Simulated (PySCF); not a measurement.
Gas-phase reaction: 2 GaCl2NH2 + 2 Cl → 2 GaHCl2 + 2 HCl + N2

Method: PySCF energies plus ideal-gas RRHO corrections (1 bar). † marks an energy on the PBE0/def2-TZVP geometry and frequencies. MP2 and CCSD(T) freeze the core. Open shells (unrestricted): Cl (multiplicity 2, electronic degeneracy 6); the rest are closed-shell singlets. Spin-orbit splitting is ignored; it lowers the true energy and changes the entropy of Cl. Ga: all electrons, no relativistic terms. GaCl2NH2, GaHCl2: computed as isolated molecules; such fragments, hydroxides, amides, oligomers or adducts are transient or little studied in the gas. MP2 isn't extrapolated to the basis-set limit; its ΔH°(298 K) is -273.7 kJ in def2-SVP and -278.4 kJ in def2-TZVPP. CCSD(T) isn't extrapolated to the basis-set limit; its ΔH°(298 K) is -273.7 kJ in def2-SVP and -270.2 kJ in def2-TZVPP. The harmonic model lacks anharmonicity and excited electronic states, which grow with temperature; levels with a mode under 35 cm⁻¹ are left out. Soft modes under 120 cm⁻¹ make the harmonic entropy rough for GaCl2NH2.

ΔH° and ΔS° at 298 K: BLYP/def2-TZVP† -305 kJ, 132 J/K; CCSD(T)/def2-SVP† -274 kJ, 132 J/K; MP2/def2-SVP† -274 kJ, 132 J/K; PBE0/def2-SVP† -246 kJ, 132 J/K.

Task: With the heat capacities included, give log10 K (1 bar) at 1000, 1200, 1400, 1800, 2500 K from BLYP/def2-TZVP†, CCSD(T)/def2-SVP†, MP2/def2-SVP†, PBE0/def2-SVP†.

Result: 
```csv
T (K),BLYP/def2-TZVP†,CCSD(T)/def2-SVP†,MP2/def2-SVP†,PBE0/def2-SVP†
1000,22.5,20.8,20.8,19.4
1200,19.7,18.3,18.3,17.1
1400,17.7,16.5,16.5,15.5
1800,15.0,14.1,14.0,13.3
2500,12.2,11.5,11.5,11.0
```
